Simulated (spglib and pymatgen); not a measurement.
Space group P2₁/m (No. 11); a = 7.629 Å, b = 6.250 Å, c = 7.645 Å, α = 90.00°, β = 119.89°, γ = 90.00°

```tsv
atom	site	symmetry	x	y	z
Tl	2e	m	0.3343	0.2500	0.5831
Tl	2e	m	0.0845	0.7500	0.2493
Tl	2e	m	0.7466	0.2500	0.1664
C	2e	m	0.3288	0.2500	0.1669
O	2e	m	0.6937	0.7500	0.0138
O	2e	m	0.1703	0.2500	0.1899
O	2e	m	0.5097	0.2500	0.3248
F	2c	-1	0.0000	0.0000	0.5000
```

**Question.** Expand the sites to the full conventional cell.

**Answer.** 16 atoms, in fractional coordinates:

| atom | x | y | z |
|---|---|---|---|
| Tl | 0.3343 | 0.2500 | 0.5831 |
| Tl | 0.6657 | 0.7500 | 0.4169 |
| Tl | 0.0845 | 0.7500 | 0.2493 |
| Tl | 0.9155 | 0.2500 | 0.7507 |
| Tl | 0.2534 | 0.7500 | 0.8336 |
| Tl | 0.7466 | 0.2500 | 0.1664 |
| C | 0.3288 | 0.2500 | 0.1669 |
| C | 0.6712 | 0.7500 | 0.8331 |
| O | 0.3063 | 0.2500 | 0.9862 |
| O | 0.6937 | 0.7500 | 0.0138 |
| O | 0.1703 | 0.2500 | 0.1899 |
| O | 0.8297 | 0.7500 | 0.8101 |
| O | 0.4903 | 0.7500 | 0.6752 |
| O | 0.5097 | 0.2500 | 0.3248 |
| F | 0.0000 | 0.0000 | 0.5000 |
| F | 0.0000 | 0.5000 | 0.5000 |

The structure is the DFT-relaxed one (GGA, GGA+U or r2SCAN) of Materials Project entry mp-555013. Worked out with spglib and pymatgen to 0.01 Å.
